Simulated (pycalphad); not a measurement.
Computed with pycalphad from the COST 507 light-alloy database (1999), at 1 atm. The database dates from 1999; later assessments differ in places, in temperatures and in the compounds included.

Molar enthalpy of Zn-52.46Sn (wt.%) in equilibrium (SER reference):

```
T (K)  H (kJ/mol)           phases
-----  ----------  ---------------
850         26.13           LIQUID
820         25.28           LIQUID
790         24.43           LIQUID
760         23.59           LIQUID
730         22.74           LIQUID
700         21.89           LIQUID
670         21.05           LIQUID
640         20.22           LIQUID
630         19.95           LIQUID
610         16.84  LIQUID + HCP_ZN
580         14.15  LIQUID + HCP_ZN
550         12.20  LIQUID + HCP_ZN
520         10.57  HCP_ZN + LIQUID
490          9.16  HCP_ZN + LIQUID
470          4.68  HCP_ZN + BCT_A5
460          4.40  HCP_ZN + BCT_A5
430          3.55  HCP_ZN + BCT_A5
400          2.72  HCP_ZN + BCT_A5
370          1.91  HCP_ZN + BCT_A5
340          1.11  HCP_ZN + BCT_A5
310          0.31  HCP_ZN + BCT_A5
```

Cooling from 630 K to 470 K, across the freezing range, releases 15.3 kJ/mol, or 178 J/g. The slope is 27 J/(mol K) in the liquid and 28 J/(mol K) just below the solidus, where it includes any heat of precipitation. Liquidus 630 K, solidus 472 K. Changes were sought between steps of 10 K, so a narrower field can be missed.

HCP_ZN is hcp (Zn); BCT_A5 is bct (Sn).
